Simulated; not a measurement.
## How far to go with the k-point mesh: N2 (Amm2, 4 atoms in the cell)

```yaml
crystal:
  lattice:
    - [4.10448, 0.00000, 0.00000]
    - [0.00000, 4.10448, 0.00000]
    - [0.00000, 0.00000, 5.37264]
  atoms:
    - { symbol: N, position: [0.91289, 0.91289, 0.00000] }
    - { symbol: N, position: [0.09572, 0.09572, 0.00000] }
    - { symbol: N, position: [0.59572, 0.40428, 0.50000] }
    - { symbol: N, position: [0.40428, 0.59572, 0.50000] }
```

Level of theory: PBEsol, default PAW files made with PBE (plane waves).

Base settings: basis.ecutwfc = 420 eV; kpoints.mp_grid.grid = 6 6 5; hamiltonian.xc = pbesol; hamiltonian.pseudopotentials = {kind: paw} (the program's default PAW files); scf.occupations.method = fixed.

The second cell is the first with its lattice scaled by 0.98.

Only quantities that move along the ladder and can be compared are tabulated.

The count of work is k-points × plane waves × bands × iterations; it is no time. Core times come from one kind of shared machine, to one figure; runs under 30 s give none.

The starting cell comes from a database of computed structures (which also holds hypothetical and non-ambient phases and stackings), without a prior relaxation at this level. Its lattice was rescaled by up to half a per cent. One atom was moved a little off its site on purpose. In the base run, with a pressure of about 3 GPa the cell is away from its equilibrium volume at this level. In the base run, forces exceed 1 eV/Å.

```tsv
kpoints.mp_grid.grid	free energy less the last step's (meV/atom)	energy of the compressed cell less the first (meV/atom)	largest difference of a force vector from the last step's (eV/Å)	gap on the mesh (eV)	count of work / last	core time / last (rough)
2 2 1	3.48	47.94	0.017	7.064	0.0053	–
2 2 2	-0.75	47.31	0.004	7.045	0.012	–
3 3 2	0.09	46.81	0.001	7.089	0.014	–
3 3 3	0.05	46.96	0.000	7.089	0.014	–
4 4 3	-0.02	47.09	0.000	7.048	0.025	–
5 5 4	-0.04	47.12	0.000	7.074	0.048	–
6 6 5	0.00	47.10	0.000	7.045	0.069	–
7 7 6	0.03	47.03	0.000	7.061	0.11	–
8 8 6	0.00	47.06	0.000	7.043	0.15	–
9 9 7	-0.01	47.05	0.000	7.054	0.18	–
10 10 8	-0.01	47.06	0.000	7.043	0.27	–
12 12 9	-0.01	47.07	0.000	7.044	0.38	–
13 13 10	-0.01	47.07	0.000	7.048	0.52	0.5
14 14 11	0.00	47.06	0.000	7.043	0.60	0.6
16 16 12	-0.01	47.06	0.000	7.043	0.90	0.9
17 17 13	0.00	47.05	0.000	7.046	1.0	1
```

Coarsest kpoints.mp_grid.grid that holds the energy of the compressed cell less the first within 0.2 meV/atom of the last step, with all finer ones: 3 3 3, at 0.014 of the last step's count of work; the step before is off by 0.24 meV/atom.

Coarsest kpoints.mp_grid.grid that holds the forces within 0.01 eV/Å of the last step, with all finer ones: 2 2 2, at 0.012 of the last step's count of work; the step before is off by 0.017 eV/Å.

The energy difference between the two cells stays within 1 meV/atom of the last step's from 2 2 1 on, the total only from 2 2 2 on: much of the error is common to both cells and cancels.

The gap on the mesh jumps up and down from mesh to mesh; it is no smooth measure of convergence.

Keys are those of the program.
